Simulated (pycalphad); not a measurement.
An equivalent pycalphad script:

```python
from pycalphad import Database, equilibrium, calculate, variables as v
import numpy as np
db = Database('COST507.tdb')
comps = ['MG', 'AL', 'LI', 'VA']
phases = ['AL12MG17', 'AL2LI3', 'AL4LI9', 'ALLI', 'ALLIMG_TAU', 'ALMG_BETA', 'ALMG_EPS', 'ALMG_GAMMA', 'BCC_A2', 'FCC_A1', 'HCP_A3', 'LIQUID']
eq = equilibrium(db, comps, phases, {v.X('AL'): 0.055, v.X('LI'): 0.0108, v.T: np.arange(1050, 349, -20), v.P: 101325, v.N: 1}, output=['HM', 'SM'])
```

Computed with pycalphad from the COST 507 light-alloy database (1999), at 1 atm. These are 1990s assessments: newer ones move some temperatures and phases. Amounts are mole fractions of atoms. Kinetics are ignored, which matters at the lower temperatures.

Results at three of the temperatures:

```
T = 830.00 K, P = 101325 Pa, N = 1 mol of atoms
G = -36901 J/mol, H = 15815 J/mol, S = 63.51 J/(mol K)  (SER reference)
chemical potentials (J/mol): Mg -35902, Al -47129, Li -71221
phase             fraction      x(Mg)      x(Al)      x(Li)
HCP_A3              0.8932     0.9465     0.0434     0.0101
LIQUID              0.1068     0.8312     0.1520     0.0168
```

```
T = 590.00 K, P = 101325 Pa, N = 1 mol of atoms
G = -22982 J/mol, H = 8138 J/mol, S = 52.75 J/(mol K)  (SER reference)
chemical potentials (J/mol): Mg -22424, Al -27221, Li -49684
phase             fraction      x(Mg)      x(Al)      x(Li)
HCP_A3              1.0000     0.9342     0.0550     0.0108
```

```
T = 550.00 K, P = 101325 Pa, N = 1 mol of atoms
G = -20911 J/mol, H = 7023 J/mol, S = 50.79 J/(mol K)  (SER reference)
chemical potentials (J/mol): Mg -20413, Al -24368, Li -46383
phase             fraction      x(Mg)      x(Al)      x(Li)
HCP_A3              1.0000     0.9342     0.0550     0.0108
```

Changes of the phase set, refined by bisection:

```tsv
T (°C)	phases above	phases below
616.4	LIQUID	HCP_A3 + LIQUID
532.2	HCP_A3 + LIQUID	HCP_A3
275.7	HCP_A3	ALMG_GAMMA + HCP_A3
241.7	ALMG_GAMMA + HCP_A3	ALLI + ALMG_GAMMA + HCP_A3
```

Database names, with the compositions (at.%) that they take in these runs: ALMG_GAMMA: Mg 59 Al 41; ALLI: Al 51 Li 49. HCP_A3 is hcp.
